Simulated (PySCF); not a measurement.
Gas-phase reaction: NH2 + C4H8 (trans-2-butene) = HCN + 3 CH3

Computed with PySCF and rigid-rotor harmonic-oscillator thermochemistry at 1 bar. The comparison is the NASA 1993 polynomial table, which mixes measured and estimated data. † marks an energy on the PBE0/def2-TZVP geometry and frequencies; other levels use their own. MP2 freezes the core. 6-31G* has spherical d functions here. Open shells (unrestricted): NH2 (multiplicity 2), CH3 (multiplicity 2); the rest are closed-shell singlets. MP2 isn't extrapolated to the basis-set limit; its ΔH°(298 K) is 376.4 kJ in def2-SVP and 385.9 kJ in def2-TZVPP. The harmonic model lacks anharmonicity and excited electronic states, which grow with temperature; levels with a mode under 35 cm⁻¹ are left out. Internal rotation in C4H8 (trans-2-butene) is treated as a harmonic vibration of one conformer, which makes the entropy rough. The table's entry may be an old estimate for NH2, C4H8 (trans-2-butene) (not checked at source).

```
level               ΔH°(298 K), kJ  minus table  ΔG°(800 K), kJ
------------------  --------------  -----------  --------------
table                        397.6            -           158.3
BLYP/def2-TZVP†              342.4        -55.2            97.9
HF/6-31G*                    253.5       -144.1            -2.4
M06-2X/def2-TZVP†            398.5          0.9           153.9
MP2/def2-SVP†                376.4        -21.2           131.8
MP2/def2-TZVPP†              385.9        -11.7           141.4
PBE0/def2-QZVP†              412.5         14.9           168.0
PBE0/def2-SVP†               430.6         33.0           186.0
LDA/def2-TZVP†               530.1        132.5           285.6
ωB97M-V/def2-TZVP†           402.8          5.2           158.2
```
